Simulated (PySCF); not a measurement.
Gas-phase reaction: GaF + F₂ = GaF₃

Energies from PySCF, thermal terms from the rigid-rotor harmonic-oscillator model, ideal gas at 1 bar. † marks an energy on the PBE0/def2-TZVP geometry and frequencies. MP2 and CCSD(T) freeze the core. All species are closed-shell singlets. B3LYP is the form with VWN-RPA correlation. Ga: all electrons, no relativistic terms. MP2 isn't extrapolated to the basis-set limit; its ΔH°(298 K) is -717.0 kJ in def2-SVP and -717.4 kJ in def2-TZVPP. CCSD(T) isn't extrapolated to the basis-set limit; its ΔH°(298 K) is -663.1 kJ in def2-SVP and -670.0 kJ in def2-TZVPP. The harmonic model lacks anharmonicity and excited electronic states, which grow with temperature; levels with a mode under 35 cm⁻¹ are left out.

ΔH° and ΔS° at 298 K: B3LYP/def2-TZVP† -618 kJ, -137 J/K; CCSD(T)/def2-SVP† -663 kJ, -137 J/K; CCSD(T)/def2-TZVPP† -670 kJ, -137 J/K; HF/def2-TZVP† -709 kJ, -137 J/K; MP2/def2-SVP† -717 kJ, -137 J/K.

With the heat capacities included, give log10 K (1 bar) at 500, 1400, 1600, 1800, 2000 K from B3LYP/def2-TZVP†, CCSD(T)/def2-SVP†, CCSD(T)/def2-TZVPP†, HF/def2-TZVP†, MP2/def2-SVP†.


```
T (K)  B3LYP/def2-TZVP†  CCSD(T)/def2-SVP†  CCSD(T)/def2-TZVPP†  HF/def2-TZVP†  MP2/def2-SVP†
-----  ----------------  -----------------  -------------------  -------------  -------------
500                57.4               62.1                 62.9           67.0           67.8
1400               16.1               17.8                 18.1           19.6           19.8
1600               13.3               14.8                 15.0           16.3           16.5
1800               11.1               12.4                 12.6           13.8           14.0
2000                9.3               10.5                 10.7           11.7           11.9
```
